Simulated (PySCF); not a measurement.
The numbers are results of ωB97X-D3(BJ)/def2-TZVP // PBE0-D3(BJ)/def2-SVP (PySCF), not measurements. All species are isolated molecules in the gas phase. One relaxed conformer stands for a flexible species; it need not be the lowest. Excitations are Tamm–Dancoff values on a coarser integration grid. The basis has no diffuse functions, so Rydberg states are missing or too high.

Reference species (SMILES): `[Br][Ge]([Br])([Br])[Br]` (neutral, multiplicity 1).

```yaml
S1 oscillator strength: 0.000
S1 excitation (TDA): 5.34 eV
HOMO–LUMO gap: 10.33 eV
```

Changed species: `C[O][Ge]([Br])([O]C)[O]C` (3 of 4 Br replaced by OCH3; the reference has 0 of 4 Br replaced by OCH3).

Give the shifts of the S1 oscillator strength, S1 excitation (TDA) and HOMO–LUMO gap.

the S1 oscillator strength rises by 0.012, to 0.012; the S1 excitation (TDA) rises by 1.63 eV, to 6.97 eV; the HOMO–LUMO gap increases by 2.17 eV, to 12.50 eV.
